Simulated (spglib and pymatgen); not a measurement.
Rb3ErV2O8: a form to analyse

A powder of Rb$_{3}$ErV$_{2}$O$_{8}$ is trigonal.

Simulated powder pattern, Cu Kα, λ = 1.54184 Å (kinematic, ideal powder, no thermal factors, no anomalous dispersion; the 18 strongest lines at most, above 1 %, up to 2θ = 90°):

```json
[
 {"2θ (°)": "11.16", "I/Imax (%)": "28"},
 {"2θ (°)": "16.87", "I/Imax (%)": "15"},
 {"2θ (°)": "20.27", "I/Imax (%)": "8.7"},
 {"2θ (°)": "28.19", "I/Imax (%)": "100"},
 {"2θ (°)": "29.44", "I/Imax (%)": "98"},
 {"2θ (°)": "38.11", "I/Imax (%)": "9.4"},
 {"2θ (°)": "41.21", "I/Imax (%)": "49"},
 {"2θ (°)": "48.87", "I/Imax (%)": "8.1"},
 {"2θ (°)": "51.45", "I/Imax (%)": "37"},
 {"2θ (°)": "52.21", "I/Imax (%)": "19"},
 {"2θ (°)": "55.36", "I/Imax (%)": "19"},
 {"2θ (°)": "58.30", "I/Imax (%)": "7.0"},
 {"2θ (°)": "61.08", "I/Imax (%)": "17"},
 {"2θ (°)": "68.59", "I/Imax (%)": "16"},
 {"2θ (°)": "71.92", "I/Imax (%)": "8.6"},
 {"2θ (°)": "76.36", "I/Imax (%)": "7.3"},
 {"2θ (°)": "83.87", "I/Imax (%)": "9.6"},
 {"2θ (°)": "84.47", "I/Imax (%)": "9.4"}
]
```

Problem. What lattice and cell parameters give these lines?

Solution. Centring P, a = 6.069 Å, b = 6.069 Å, c = 7.930 Å, α = 90.00°, β = 90.00°, γ = 120.00°. Lines: 11.16° (0001), 16.87° (1 0 -1 0), 20.27° (0 1 -1 1)+(1 0 -1 1), 28.19° (0 1 -1 2)+(1 0 -1 2), 29.44° (1 1 -2 0), 38.11° (1 0 -1 3)+(0 1 -1 3), 41.21° (2 0 -2 2)+(0 2 -2 2), 48.87° (0 2 -2 3)+(2 0 -2 3), 51.45° (1 2 -3 2)+(2 1 -3 2), 52.21° (3 0 -3 0), 55.36° (1 1 -2 4), 58.30° (0 2 -2 4)+(2 0 -2 4), 61.08° (2 2 -4 0), 68.59° (3 1 -4 2)+(1 3 -4 2), 71.92° (3 0 -3 4)+(0 3 -3 4), 76.36° (0 4 -4 2)+(4 0 -4 2), 83.87° (2 3 -5 2)+(3 2 -5 2), 84.47° (4 1 -5 0). The structure behind the pattern has space group P-3m1 (No. 164); the lines alone need not fix it.

The structure is the DFT-relaxed one (GGA, GGA+U or r2SCAN) of Materials Project entry mp-1209331. (spglib and pymatgen; tolerance 0.01 Å.)
